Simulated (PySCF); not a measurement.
SMILES C[CH2][In]([OH])[CH2]C (GFN2-xTB optimised geometry):

```
17

In    -0.080    -0.077     0.000
C      2.217    -0.077     0.000
C      2.773     1.333    -0.044
H      2.535    -0.656    -0.866
H      2.535    -0.601     0.901
H      2.444     1.908     0.824
H      2.443     1.853    -0.946
H      3.866     1.319    -0.044
C     -1.758    -1.613    -0.043
C     -3.019    -1.003     0.538
H     -1.436    -2.494     0.513
H     -1.897    -1.889    -1.090
H     -3.255    -0.069     0.029
H     -2.891    -0.785     1.599
H     -3.866    -1.683     0.425
O     -0.882     1.727     0.000
H     -0.315     2.494    -0.012
```

Level of theory: PBE0/def2-SVP, def2 effective core potentials past Kr (PySCF).

Task: What are the frontier orbital energies and the dipole moment?

Result: HOMO-2 -7.74 eV, HOMO-1 -7.50 eV, HOMO -6.49 eV, LUMO -0.65 eV, LUMO+1 -0.28 eV; dipole moment 1.84 D.

On the same geometry PBE/def2-SVP, def2 effective core potentials past Kr (PySCF) gives HOMO-2 -6.14 eV, HOMO-1 -6.11 eV, HOMO -5.37 eV, LUMO -1.35 eV, LUMO+1 -1.13 eV; dipole moment 1.60 D.
